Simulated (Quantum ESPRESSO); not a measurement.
```
CELL_PARAMETERS angstrom
      0.00000     6.40101     6.40101
      6.40101     0.00000     6.40101
      6.40101     6.40101     0.00000
ATOMIC_POSITIONS crystal
  Rb 0.75000 0.75000 0.75000
  Rb 0.25000 0.25000 0.25000
  Y  0.00000 0.00000 0.00000
  Tl 0.50000 0.50000 0.50000
  I  0.76361 0.23639 0.23639
  I  0.23639 0.76361 0.76361
  I  0.23639 0.76361 0.23639
  I  0.76361 0.23639 0.76361
  I  0.23639 0.23639 0.76361
  I  0.76361 0.76361 0.23639
```
The geometry is a computed Materials Project entry, not a measured one. It is Rb2YTlI6 in Fm-3m; whether this form has been observed was not checked. Stability against distortions was not tested. The run has no spin polarisation.

A lattice sum over point charges, one formal value an element (Rb +1, Y +3, Tl +1, I -1), with no Sternheimer factor, costs far less than a self-consistent run. Taken along the main axis of each site's self-consistent tensor, it gives:

```csv
site,"V along that axis, point charges (a.u.)"
"I (atoms 5, 6, 7, 8, 9, 10)",0.028
```

**Question.** How do the values of PBE PAW (JTH datasets; density from pw.x of a modified build of Quantum ESPRESSO, gradients reconstructed from it by a script) compare?

**Answer.** 
| site | Vzz, PAW (a.u.) | PAW over point charges |
|---|---|---|
| I | 1.943 | 70 |
  Cores are frozen. I had no test against all-electron runs. Spin–orbit coupling is left out, a limit on I.
